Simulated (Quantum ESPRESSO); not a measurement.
## A short convergence ladder for MgF2 (P4_2/mnm, 6 atoms in the cell)

```yaml
crystal:
  lattice:
    - [4.59690, 0.00000, 0.00000]
    - [0.00000, 4.59690, 0.00000]
    - [0.00000, 0.00000, 3.03475]
  atoms:
    - { symbol: Mg, position: [0.00000, 0.00000, 0.00000] }
    - { symbol: Mg, position: [0.50000, 0.50000, 0.50000] }
    - { symbol: F, position: [0.30300, 0.30300, 0.00000] }
    - { symbol: F, position: [0.80300, 0.19700, 0.50000] }
    - { symbol: F, position: [0.19700, 0.80300, 0.50000] }
    - { symbol: F, position: [0.69700, 0.69700, 0.00000] }
```

Base method: PBE, GBRV 1.5 ultrasoft (PBE) pseudopotentials (plane waves; Quantum ESPRESSO 7.5).

Base settings: ecutwfc = 40 Ry; ecutrho = 200 Ry; occupations = smearing; smearing = fermi-dirac; degauss = 0.0036749 Ry; potentials = {Mg: mg_pbe_v1.4.uspp.F.UPF, F: f_pbe_v1.4.uspp.F.UPF}; K_POINTS = automatic 3 3 5 0 0 0; conv_thr = 1e-09 Ry.

**Zone-centre phonons against the cutoff**

In this ladder: occupations = fixed; smearing = default; degauss = default; nbnd = 30; ph.x.tr2_ph = 1e-14; ph.x.fildyn = dyn.G; ph.x.epsil = true; dynmat.x.fildyn = dyn.G; dynmat.x.asr = crystal. Moved along: ecutrho.

The mesh stays at the base's, so the ladder's end is converged at best in this setting alone.

Frequencies are those of the unrelaxed cell, without the LO-TO term of polar crystals.

```csv
ecutwfc,highest zone-centre frequency (cm⁻¹),lowest optical frequency (cm⁻¹),largest Born charge (mean of the diagonal) (e),mean ε∞
20 Ry,541.4,154.4,2.599,1.985
28 Ry,532.2,72.6,2.090,2.000
40 Ry,533.0,58.6,2.000,2.009
48 Ry,533.1,59.2,2.004,2.009
```

Coarsest ecutwfc that holds the highest zone-centre frequency within 2 cm⁻¹ of the last step, with all finer ones: 28 Ry; the step before is off by 8.3 cm⁻¹.

Coarsest ecutwfc that holds the lowest optical frequency within 10 cm⁻¹ of the last step, with all finer ones: 40 Ry; the step before is off by 13 cm⁻¹.

Coarsest ecutwfc that holds the mean ε∞ within 0.02 of the last step, with all finer ones: 28 Ry; the step before is off by 0.024.

On the base run: the starting cell has typed, rounded lattice constants, without a prior relaxation at this level. Its lattice was rescaled by up to half a per cent. In the base run, with a pressure of about 6 GPa the cell is away from its equilibrium volume at this level.
